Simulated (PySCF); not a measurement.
Gas-phase reaction: CH3SiH + 2 CH2 → CH3SiH2 + C2H3 (vinyl)

Computed with PySCF (xtb for GFN2) and rigid-rotor harmonic-oscillator thermochemistry at 1 bar. † marks an energy on the PBE0/def2-TZVP geometry and frequencies; other levels use their own. Open shells (unrestricted): CH2 (multiplicity 3), CH3SiH2 (multiplicity 2), C2H3 (vinyl) (multiplicity 2); the rest are closed-shell singlets. GFN2 has no spin-polarisation term. B3LYP is the form with VWN-RPA correlation. CH3SiH, CH3SiH2: computed as isolated molecules; such fragments, hydroxides, amides, oligomers or adducts are transient or little studied in the gas.

| level | ΔH°(298 K), kJ |
|---|---|
| B3LYP/def2-TZVP† | -551 |
| GFN2-xTB | -767 |
| M06-2X/def2-TZVP† | (withheld) |
| PBE0/def2-SVP† | -555 |
| ωB97M-V/def2-TZVP† | (withheld) |
| ωB97X-V/def2-TZVP† | (withheld) |

### Question
Some entries are withheld; supply them.

### Answer

- M06-2X/def2-TZVP†, ΔH°(298 K), kJ: -537
- ωB97M-V/def2-TZVP†, ΔH°(298 K), kJ: -544
- ωB97X-V/def2-TZVP†, ΔH°(298 K), kJ: -569
